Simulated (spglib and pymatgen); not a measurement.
DyTiSi: tetragonal, a = 4.0107 Å, b = 4.0107 Å, c = 7.6686 Å, α = 90.00°, β = 90.00°, γ = 90.00°.

Compute d for (102) and (211) and their interplanar angle.

d(102) = 2.772 Å, d(211) = 1.747 Å, angle between normals 40.0°; both lie in the zone [-2 3 1].

Compute d for (120) and (023) and their interplanar angle.

d(120) = 1.794 Å, d(023) = 1.578 Å, angle between normals 45.3°; both lie in the zone [6 -3 2].

Compute d for (2 0 -1) and (-2 3 3) and their interplanar angle.

d(2 0 -1) = 1.940 Å, d(-2 3 3) = 1.020 Å, angle between normals 126.4°; both lie in the zone [3 -4 6].

Coordinates from mp-20954 of the Materials Project (computed, not measured). Worked out with spglib and pymatgen to 0.01 Å.
